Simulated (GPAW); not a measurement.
Consider wurtzite (AlN)1-x(InN)x, x = 0.875.

```xyz
16
Lattice="6.9817 0.0000 0.0000 0.0000 6.0464 0.0000 0.0000 0.0000 5.6129" Properties=species:S:1:pos:R:3 pbc="T T T"
In    0.0631    0.0126    0.0166
N     0.1736    2.1077    0.6298
In    0.0571    2.0437    2.8092
N     0.0261    0.0106    3.4694
Al    1.7484    3.0254    5.6110
N     1.7493    4.8312    0.6356
In    1.7478    4.9730    2.8046
N     1.7483    3.0245    3.7111
In    3.4364    0.0083    0.0130
N     3.3224    2.1040    0.6276
In    3.4368    2.0400    2.8062
N     3.4716    0.0073    3.4666
In    5.2375    3.0132    0.0210
N     5.2407    5.0828    0.6627
In    5.2412    5.0463    2.8224
N     5.2367    2.9986    3.4675
```

Absorber: atom 2, with 1 Al at 1.93 Å, 2 In at 2.18 Å and 1 In at 2.21 Å (distorted tetrahedral). Method: GPAW, PBE, excited-electron core hole (neutral cell), 16-atom cell with 5.6 Å between holes, 4×4×4 k points, dipole transitions, Gaussian full width 0.9 eV up to 4 eV, rising linearly to 3.5 eV at 25 eV.

**Question.** Where do the maxima of the N K edge fall?

Main maxima up to 24 eV above the zero (height): 3.0 eV (2.01), 5.9 eV (1.56) and 20.8 eV (1.00). A K edge sees empty p states on the absorber. The total-energy difference is 404.90 eV. One term is added: -7.82 eV, since the hole is spin-paired here and a spin-polarised one costs that much less in the free atom (computed apart). The photon energy is then 397.08 eV. The functional leaves an error of a few eV in such absolute values.

The N K spectrum (energy from the lowest empty level; intensity scaled to a mean of 1 over the first 20 eV):

```csv
E (eV),isotropic,ε ∥ x,ε ∥ y,ε ∥ z
-2.0,0.00,0.00,0.00,0.00
-1.5,0.00,0.00,0.00,0.00
-1.0,0.00,0.00,0.00,0.00
-0.5,0.06,0.10,0.05,0.04
0.0,0.40,0.54,0.40,0.27
0.5,1.08,1.26,1.06,0.94
1.0,1.62,1.66,1.53,1.67
1.5,1.70,1.46,1.88,1.77
2.0,1.74,1.42,1.88,1.93
2.5,1.87,1.35,1.96,2.30
3.0,2.01,1.24,2.51,2.27
3.5,1.80,1.14,2.36,1.91
4.0,1.44,1.08,1.63,1.63
4.5,1.34,1.21,1.24,1.59
5.0,1.33,1.57,1.03,1.37
5.5,1.47,1.78,1.07,1.56
6.0,1.55,1.75,1.18,1.73
6.5,1.38,1.75,1.11,1.29
7.0,1.19,1.59,1.00,0.98
7.5,1.11,1.40,1.04,0.88
8.0,1.04,1.26,1.15,0.69
8.5,0.96,1.15,1.22,0.53
9.0,0.91,1.04,1.17,0.50
9.5,0.81,0.90,0.98,0.56
10.0,0.70,0.70,0.74,0.65
10.5,0.58,0.51,0.54,0.70
11.0,0.48,0.35,0.42,0.68
11.5,0.41,0.27,0.34,0.62
12.0,0.38,0.25,0.31,0.57
12.5,0.37,0.29,0.31,0.53
13.0,0.39,0.35,0.33,0.50
13.5,0.44,0.43,0.37,0.51
14.0,0.50,0.53,0.42,0.55
14.5,0.57,0.63,0.47,0.61
15.0,0.64,0.72,0.53,0.68
15.5,0.70,0.81,0.59,0.71
16.0,0.75,0.87,0.67,0.71
16.5,0.78,0.90,0.75,0.67
17.0,0.79,0.91,0.83,0.63
17.5,0.80,0.92,0.90,0.59
18.0,0.83,0.95,0.96,0.58
18.5,0.87,0.98,1.02,0.60
19.0,0.91,1.02,1.05,0.65
19.5,0.95,1.05,1.07,0.73
20.0,0.98,1.06,1.06,0.83
20.5,1.00,1.05,1.03,0.92
21.0,1.00,1.02,0.98,1.00
21.5,0.98,0.98,0.92,1.04
22.0,0.95,0.94,0.86,1.04
22.5,0.90,0.90,0.79,1.00
23.0,0.84,0.86,0.74,0.92
23.5,0.78,0.83,0.69,0.84
24.0,0.73,0.79,0.65,0.76
24.5,0.69,0.76,0.63,0.69
25.0,0.67,0.73,0.63,0.65
25.5,0.65,0.70,0.63,0.63
26.0,0.65,0.68,0.63,0.63
26.5,0.64,0.67,0.63,0.64
27.0,0.65,0.66,0.63,0.65
27.5,0.65,0.65,0.62,0.67
```

The holes are only 5.6 Å apart, so the shape is probably not converged with cell size; no larger cell was run here. The mesh is coarse (0.28 Å⁻¹ between points), so small maxima may be mesh ripples. Lifetime broadening is put in by hand, and intensities beyond about 20 eV depend on it and on the partial waves.

Measured cost of this study's runs, whether or not they are used above (GPAW, PBE, AlIn7N8, 16 atoms, cutoff 500 eV), all on 4 MPI ranks of Intel Xeon Platinum 8488C (Sapphire Rapids), shared host:

| run | k-mesh | spectrum's k-mesh | empty bands | core hole | wall time |
| --- | --- | --- | --- | --- | --- |
| SCF | 3×4×4 | – | – | – | 75 s |
| core-level spectrum | 3×3×3 | 4×4×4 | 122 | XCH | 3 min |

[Banner, clock and machine lines of the logs are left out without a mark of their own.]

[Logs are printed without paths, hosts, clocks, repeated set-up lines and the standing remarks that a program may print on its own settings, such as how far it seeks lower states.]

[Hosts, paths, dates, database ids (printed as entryN), source tags and the programs' standing remarks are cut or masked in the printed files.]

[Lists of maxima count a maximum above −3 eV only where it reaches 4 % of the highest in the window and stands out from its surroundings by 2 % of it (1.5 % where it reaches 55 %); shoulders and weaker maxima are passed over, and of the rest the first, up to two pre-edge ones and the few strongest are named.]
